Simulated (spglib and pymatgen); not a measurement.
An unreduced description of a crystal follows.

```xyz
6
Lattice="-0.6803 -4.0111 7.3358 3.5456 2.0056 0.0000 -4.2258 -2.0056 7.3358" Properties=species:S:1:pos:R:3 pbc="T T T"
C     -0.3260    -2.3696     7.0208
C      0.3304    -2.3696     5.9451
La     1.5028    -0.3640     4.3376
La     2.0471    -2.3696     8.6283
O     -0.8223    -0.3640     3.7005
O     -2.7190    -2.3696     9.2654
```

Determine the space group and list the independent atoms.

Monoclinic, point group 2/m, Pearson symbol mS12; the primitive cell holds 6 atoms. Sites, in one of the equivalent choices of origin:

Space group C2/m (No. 12); a = 7.0911 Å, b = 4.0111 Å, c = 7.3673 Å, α = 90.00°, β = 95.30°, γ = 90.00°

```
atom  site  symmetry       x       y       z
----  ----  --------  ------  ------  ------
La      4i         m  0.3164  0.0000  0.2924
C       4i         m  0.0393  0.0000  0.9267
O       4i         m  0.3474  0.0000  0.6207
```

Coordinates from mp-27311 of the Materials Project (computed, not measured). Analysis: spglib and pymatgen, 0.01 Å.
